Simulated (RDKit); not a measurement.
A run for RDKit: UFF on C3H7F (SMILES CCCF), a point of a torsion scan.

```python
from rdkit import Chem
from rdkit.Chem import AllChem, rdDetermineBonds

blocks = [
'''11

C    -1.27822034   -0.22900108   -0.05221232
C    -0.01862372    0.62831479   -0.01244600
C     1.25307719   -0.20844080    0.15184027
F     2.10173355   -0.01775167   -0.91507856
H    -1.39084176   -0.78723166    0.87479922
H    -2.15610942    0.39891308   -0.18245185
H    -1.23544892   -0.93418337   -0.87890521
H     0.06993668    1.18758740   -0.94553947
H    -0.09486057    1.35135004    0.80063227
H     1.03145309   -1.28011107    0.17568732
H     1.82317337    0.06778537    1.04388743
''',
]
mol = None
for b in blocks:
    f = Chem.MolFromXYZBlock(b)
    rdDetermineBonds.DetermineBonds(f, charge=0)
    mol = f if mol is None else Chem.CombineMols(mol, f)
Chem.SanitizeMol(mol)
print(Chem.MolToSmiles(Chem.RemoveHs(mol)))
ff = AllChem.UFFGetMoleculeForceField(mol, vdwThresh=100.0, ignoreInterfragInteractions=False)
e = ff.CalcEnergy()
print(f'UFF energy {e:.6f} kcal/mol')
```

Program output:

```
CCCF
UFF energy 6.403378 kcal/mol
```

The run finished.

Cost: around 0.020 core-seconds (rough).
